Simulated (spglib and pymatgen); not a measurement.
## TbNiO$_{3}$ in Pnma

Space group Pnma (No. 62); a = 5.4972 Å, b = 7.4119 Å, c = 5.1798 Å, α = β = γ = 90.00°

```csv
atom,site,symmetry,x,y,z
Tb,4c,.m.,0.4290,0.2500,0.4817
Ni,4b,-1,0.0000,0.0000,0.5000
O,4c,.m.,0.0242,0.2500,0.5951
O,8d,1,0.1980,0.0482,0.1977
```

### Question
Expand the sites to the full conventional cell.

### Answer
20 atoms, in fractional coordinates:

```tsv
atom	x	y	z
Tb	0.0710	0.7500	0.9817
Tb	0.4290	0.2500	0.4817
Tb	0.5710	0.7500	0.5183
Tb	0.9290	0.2500	0.0183
Ni	0.0000	0.0000	0.5000
Ni	0.0000	0.5000	0.5000
Ni	0.5000	0.0000	0.0000
Ni	0.5000	0.5000	0.0000
O	0.0242	0.2500	0.5951
O	0.4758	0.7500	0.0951
O	0.5242	0.2500	0.9049
O	0.9758	0.7500	0.4049
O	0.1980	0.0482	0.1977
O	0.1980	0.4518	0.1977
O	0.3020	0.5482	0.6977
O	0.3020	0.9518	0.6977
O	0.6980	0.0482	0.3023
O	0.6980	0.4518	0.3023
O	0.8020	0.5482	0.8023
O	0.8020	0.9518	0.8023
```

Structure: Materials Project mp-755865, relaxed with DFT. By spglib and pymatgen, symprec 0.01 Å.
